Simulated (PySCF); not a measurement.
C3H7Ga, SMILES C=[CH][GaH][CH3].

Geometry optimised at r2SCAN-D4/def2-SVP. The structure was generated by enumeration; whether it is a known compound was not checked. The values are those of a single conformer.

Calculation: PySCF with PBE/def2-TZVP.

Symmetry labels are those of the subgroup Cs that the program uses (full group Cs).

Question: List the valence orbital energies around the gap with their symmetry. (An estimate is asked for; the answer gives what the named calculation found.)

Answer: 
```json
[
 {"orbital": "HOMO−7", "symmetry": "A'", "energy (eV)": "-11.30"},
 {"orbital": "HOMO−6", "symmetry": "A'", "energy (eV)": "-10.15"},
 {"orbital": "HOMO−5", "symmetry": "A'", "energy (eV)": "-9.60"},
 {"orbital": "HOMO−4", "symmetry": "A\"", "energy (eV)": "-9.46"},
 {"orbital": "HOMO−3", "symmetry": "A'", "energy (eV)": "-9.07"},
 {"orbital": "HOMO−2", "symmetry": "A\"", "energy (eV)": "-6.87"},
 {"orbital": "HOMO−1", "symmetry": "A'", "energy (eV)": "-6.72"},
 {"orbital": "HOMO", "symmetry": "A'", "energy (eV)": "-6.50"},
 {"orbital": "LUMO", "symmetry": "A\"", "energy (eV)": "-2.27"},
 {"orbital": "LUMO+1", "symmetry": "A\"", "energy (eV)": "-0.35"},
 {"orbital": "LUMO+2", "symmetry": "A'", "energy (eV)": "0.19"},
 {"orbital": "LUMO+3", "symmetry": "A'", "energy (eV)": "0.87"}
]
```
